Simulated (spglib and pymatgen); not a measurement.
CrRe₅B₂: a form to analyse

CrRe$_{5}$B$_{2}$: orthorhombic, a = 7.2122 Å, b = 2.9094 Å, c = 9.3324 Å, α = 90.00°, β = 90.00°, γ = 90.00°.

### Question
Compute d for (1 2 -1) and (3 -1 0) and their interplanar angle.

### Answer
d(1 2 -1) = 1.410 Å, d(3 -1 0) = 1.853 Å, angle between normals 117.8°; both lie in the zone [-1 -3 -7].

### Question
Compute d for (013) and (-2 3 0) and their interplanar angle.

### Answer
d(013) = 2.125 Å, d(-2 3 0) = 0.937 Å, angle between normals 45.1°; both lie in the zone [-9 -6 2].

### Question
Compute d for (-2 3 -1) and (3 -2 0) and their interplanar angle.

### Answer
d(-2 3 -1) = 0.932 Å, d(3 -2 0) = 1.245 Å, angle between normals 162.9°; both lie in the zone [-2 -3 -5].

The structure is the DFT-relaxed one (GGA, GGA+U or r2SCAN) of Materials Project entry mp-1226226. (spglib and pymatgen; tolerance 0.01 Å.)
